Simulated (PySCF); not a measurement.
Gas-phase reaction: In(CH3)3.NH3 + 3 CH3 ⇌ InH3 + NH3 + 3 C2H5

Energies from PySCF, thermal terms from the rigid-rotor harmonic-oscillator model, ideal gas at 1 bar. † marks an energy on the PBE0/def2-TZVP geometry and frequencies; other levels use their own. MP2 freezes the core. Open shells (unrestricted): CH3 (multiplicity 2), C2H5 (multiplicity 2); the rest are closed-shell singlets. In: scalar-relativistic def2 core potential, no spin-orbit coupling. Adducts (In(CH3)3.NH3) have no counterpoise correction, and HF, PBE, BLYP, B3LYP and PBE0 lack dispersion. In(CH3)3.NH3, InH3: computed as isolated molecules; such fragments, hydroxides, amides, oligomers or adducts are transient or little studied in the gas. MP2 isn't extrapolated to the basis-set limit.

```json
[
 {"level": "BLYP/def2-TZVP†", "ΔH°(298 K), kJ": "59"},
 {"level": "HF/def2-TZVP†", "ΔH°(298 K), kJ": "?"},
 {"level": "M06-2X/def2-TZVP†", "ΔH°(298 K), kJ": "112"},
 {"level": "MP2/def2-TZVPP†", "ΔH°(298 K), kJ": "?"},
 {"level": "PBE/def2-TZVP†", "ΔH°(298 K), kJ": "66"},
 {"level": "PBE0/def2-SVP†", "ΔH°(298 K), kJ": "58"},
 {"level": "PBE0/def2-TZVP", "ΔH°(298 K), kJ": "69"},
 {"level": "r2SCAN/def2-TZVP†", "ΔH°(298 K), kJ": "?"},
 {"level": "LDA/def2-TZVP†", "ΔH°(298 K), kJ": "61"},
 {"level": "ωB97M-V/def2-TZVP†", "ΔH°(298 K), kJ": "?"}
]
```

### Question
Complete the blanks.

### Answer

- HF/def2-TZVP†, ΔH°(298 K), kJ: 58
- MP2/def2-TZVPP†, ΔH°(298 K), kJ: 142
- r2SCAN/def2-TZVP†, ΔH°(298 K), kJ: 89
- ωB97M-V/def2-TZVP†, ΔH°(298 K), kJ: 92
